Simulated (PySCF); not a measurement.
Computed with B3LYP-D3(BJ)/def2-TZVP // PBE-D3(BJ)/def2-SVP (PySCF 2.14.0). All species are isolated molecules in the gas phase. One relaxed conformer stands for a flexible species; it need not be the lowest. B3LYP has the VWN-RPA correlation part, as in Gaussian. 

Reference species: [Zr(OH)4] (neutral, multiplicity 1).

| Quantity | Value |
|---|---|
| HOMO–LUMO gap | 7.89 eV |
| mean distance from the central atom to its bonded neighbours | 1.939 Å |
| HOMO | -8.17 eV |
| charge on the central atom (Mulliken) | 1.82 e |

After one change: the HOMO–LUMO gap drops by 1.15 eV; the mean distance from the central atom to its bonded neighbours goes up by 0.299 Å; the HOMO decreases by 0.85 eV; the charge on the central atom (Mulliken) falls by 0.35 e.

Question: Which change was made? The new species is one of these.
A. [Zr(Cl)3(OH)]
B. [Zr(Cl)(OH)3]
C. [Zr(Cl)2(OH)2]
D. [Zr(Cl)4]

Answer: A, [Zr(Cl)3(OH)]
